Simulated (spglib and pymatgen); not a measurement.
An unreduced description of a crystal follows.

```xyz
22
Lattice="-4.7870 -5.0797 11.6750 0.1723 0.0000 11.6750 -0.1723 5.0797 -11.6750" Properties=species:S:1:pos:R:3 pbc="T T T"
F     -3.2742    -1.7579     5.2291
F     -3.5585    -0.4011     2.7528
F     -0.1385     1.4446     1.4430
F     -2.6520     0.7292     4.9812
F     -0.0861     0.2054    10.8187
F     -0.3901     0.1526     6.0615
F     -0.9926     1.3357     8.5903
F     -3.4058    -1.8107    12.1469
F     -2.6716     2.1388     2.7003
F     -1.1322    -1.0952     4.0101
F     -1.1846     2.7452    -5.3656
F     -2.5321    -0.5101     7.2805
F     -0.8806     2.6925    -0.6084
F     -0.2781     3.8755    -3.1372
F     -2.9560     0.7819     0.2240
F     -3.5257    -3.0499     9.8476
Ge    -4.2256    -3.3425    11.4828
Ge    -4.5150    -2.8658     7.6138
Ge    -1.8321    -0.8026     5.6453
Ge    -1.9491    -1.2794    13.4513
Ge    -3.9363    -3.8192    15.3518
Ge    -1.5428    -0.3259     9.5143
```

Question: What is the symmetry of this crystal? Give space group, standard cell and sites.

Answer: Monoclinic, point group 2/m, Pearson symbol mP22; the primitive cell holds 22 atoms. Sites, in one of the equivalent choices of origin:

Space group P2₁/c (No. 14); a = 4.959 Å, b = 5.080 Å, c = 12.618 Å, α = γ = 90.00°, β = 112.29°

```csv
atom,site,symmetry,x,y,z
Ge,4e,1,0.6218,0.4062,0.1686
Ge,2a,-1,0.0000,0.0000,0.0000
F,4e,1,0.2202,0.3016,0.0569
F,4e,1,0.3252,0.8119,0.0356
F,4e,1,0.0059,0.4424,0.3599
F,4e,1,0.5872,0.0790,0.2477
```

The structure is the DFT-relaxed one (GGA, GGA+U or r2SCAN) of Materials Project entry mp-1190647. Worked out with spglib and pymatgen to 0.01 Å.
